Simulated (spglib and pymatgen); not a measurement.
Film: ErCoGe, Pnma (No. 62), a = 6.8127 Å, b = 4.1935 Å, c = 7.0469 Å, α = β = γ = 90.00°.

Substrate: SrTiO3, Pm-3m (No. 221), a = b = c = 3.9127 Å, α = β = γ = 90.00°; face (001).

**Question.** How well do low-index faces of ErCoGe match SrTiO3 (001)? Give a small common cell within about 3 % in length and 1 % in angle.

**Answer.** This is not unique; one that fits is lattice matching after Zur and McGill, cells up to 250 Å², about 3 % in length and 1 % in angle, strain as put on the film; geometry alone, chemistry at the interface ignored.

| film face | film meshes | substrate meshes | area (Å²) | side 1 (Å) | side 2 (Å) | angle (°) | strain 1 (%) | strain 2 (%) |
|---|---|---|---|---|---|---|---|---|
| (100) | 8 | 15 | 229.6 | 16.13 | 16.13 | 61.9 | -1.6 | -1.6 |
| (010) | none | – | – | – | – | – | – | – |
| (001) | none | – | – | – | – | – | – | – |
| (110) | 4 | 14 | 214.3 | 7.83 | 27.39 | 90.0 | -2.2 | -2.8 |

SrTiO3: The structure is the DFT-relaxed one (GGA, GGA+U or r2SCAN) of Materials Project entry mp-5229.

The structure is the DFT-relaxed one (GGA, GGA+U or r2SCAN) of Materials Project entry mp-1095692. Analysis: spglib and pymatgen, 0.01 Å.
